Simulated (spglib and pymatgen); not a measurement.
## Ce(PPt)₂ structure problem

This cell was written in a non-standard basis with a shifted origin.

```yaml
crystal:
  lattice:
    - [-9.38021, -1.31088, -3.50847]
    - [9.65716, -2.79588, -0.96874]
    - [-0.30482, -4.28398, -0.21998]
  atoms:
    - { symbol: Ce, position: [0.95912, 0.53212, 0.05646] }
    - { symbol: Ce, position: [0.70474, 0.78650, 0.05646] }
    - { symbol: P, position: [0.26154, 0.22970, 0.05646] }
    - { symbol: P, position: [0.58193, 0.90931, 0.55646] }
    - { symbol: P, position: [0.08193, 0.40931, 0.55646] }
    - { symbol: P, position: [0.40232, 0.08892, 0.05646] }
    - { symbol: Pt, position: [0.33193, 0.15931, 0.55646] }
    - { symbol: Pt, position: [0.52476, 0.96648, 0.05646] }
    - { symbol: Pt, position: [0.13910, 0.35214, 0.05646] }
    - { symbol: Pt, position: [0.83193, 0.65931, 0.55646] }
```

### Question
Find the space group, the conventional cell and the occupied Wyckoff positions.

### Answer
Tetragonal, point group 4/mmm, Pearson symbol tI20; the primitive cell holds 10 atoms. Sites, in one of the equivalent choices of origin:

Space group I4/mmm (No. 139); a = 4.3004 Å, b = 4.3004 Å, c = 19.2634 Å, α = 90.00°, β = 90.00°, γ = 90.00°

```
atom  site  symmetry       x       y       z
----  ----  --------  ------  ------  ------
Ce      4e       4mm  0.0000  0.0000  0.3728
P       4e       4mm  0.0000  0.0000  0.0704
P       4d      -4m2  0.0000  0.5000  0.2500
Pt      4e       4mm  0.0000  0.0000  0.1928
Pt      4c      mmm.  0.0000  0.5000  0.0000
```

The structure is the DFT-relaxed one (GGA, GGA+U or r2SCAN) of Materials Project entry mp-1205866. By spglib and pymatgen, symprec 0.01 Å.
